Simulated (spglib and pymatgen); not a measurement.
Simulated powder pattern, Co Kα, λ = 1.79026 Å (kinematic, ideal powder, no thermal factors, no anomalous dispersion; the 14 strongest lines at most, above 1 %, up to 2θ = 90°):

```json
[
 {"2θ (°)": "29.18", "I/Imax (%)": "70"},
 {"2θ (°)": "36.96", "I/Imax (%)": "17"},
 {"2θ (°)": "37.95", "I/Imax (%)": "16"},
 {"2θ (°)": "41.74", "I/Imax (%)": "32"},
 {"2θ (°)": "44.40", "I/Imax (%)": "100"},
 {"2θ (°)": "48.57", "I/Imax (%)": "100"},
 {"2θ (°)": "51.73", "I/Imax (%)": "20"},
 {"2θ (°)": "62.57", "I/Imax (%)": "17"},
 {"2θ (°)": "67.90", "I/Imax (%)": "17"},
 {"2θ (°)": "73.05", "I/Imax (%)": "17"},
 {"2θ (°)": "76.19", "I/Imax (%)": "23"},
 {"2θ (°)": "78.05", "I/Imax (%)": "15"},
 {"2θ (°)": "82.97", "I/Imax (%)": "11"},
 {"2θ (°)": "87.83", "I/Imax (%)": "10"}
]
```

Task: Pick the candidate that matches the pattern.
A. Yb6Al7Cu16, Fm-3m (No. 225), a = b = c = 12.3108 Å, α = β = γ = 90.00°
B. YbCu4Ni, F-43m (No. 216), a = b = c = 6.8945 Å, α = β = γ = 90.00°
C. YbCu4Ag, F-43m (No. 216), a = b = c = 7.0942 Å, α = β = γ = 90.00°
D. YbCuPb, P6₃/mmc (No. 194), a = b = 4.7162 Å, c = 7.1784 Å, α = β = 90.00°, γ = 120.00°

Result: A, Yb6Al7Cu16, Fm-3m (No. 225), a = b = c = 12.3108 Å, α = β = γ = 90.00°

Other candidates: YbCuPb, DFT-relaxed, Materials Project mp-1077377; YbCu4Ni, DFT-relaxed, Materials Project mp-1077341; YbCu4Ag, DFT-relaxed, Materials Project mp-1077741.

Structure: Materials Project mp-1193533, relaxed with DFT. By spglib and pymatgen, symprec 0.01 Å.
